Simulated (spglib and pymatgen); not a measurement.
# HoB$_{2}$Rh$_{3}$ structure problem

```
CELL_PARAMETERS angstrom
      5.35754     0.00000     0.00000
     -2.67877     4.63977     0.00000
      0.00000     0.00000     3.14444
ATOMIC_POSITIONS crystal
  Ho 0.00000 0.00000 0.50000
  B  0.66667 0.33333 0.50000
  B  0.33333 0.66667 0.50000
  Rh 0.00000 0.50000 0.00000
  Rh 0.50000 0.00000 0.00000
  Rh 0.50000 0.50000 0.00000
```

Q: Give the reciprocal lattice vectors (with 2π) and the volume of the Brillouin zone.

A: rows in 1/Å:
```
1.1728  0.6771  0.0000
0.0000  1.3542  0.0000
0.0000  0.0000  1.9982
```

Zone volume 3.173 Å⁻³.

Q: How many irreducible k-points remain of a Γ-centred 12×12×14 mesh, with time reversal?

A: 152 of 2016.

Q: Give a standard band path and its points in this reciprocal basis.

A: This is not unique; one that fits is the path of Hinuma et al. (seekpath, lattice type hP2): Γ–M, M–K, K–Γ, Γ–A, A–L, L–H, H–A, L–M, H–K.

| point | k1 | k2 | k3 |
|---|---|---|---|
| Γ | 0.0000 | 0.0000 | 0.0000 |
| M | 0.5000 | 0.0000 | 0.0000 |
| K | 0.3333 | 0.3333 | 0.0000 |
| A | 0.0000 | 0.0000 | 0.5000 |
| L | 0.5000 | 0.0000 | 0.5000 |
| H | 0.3333 | 0.3333 | 0.5000 |

The structure is the DFT-relaxed one (GGA, GGA+U or r2SCAN) of Materials Project entry mp-1025027. By spglib and pymatgen, symprec 0.01 Å.
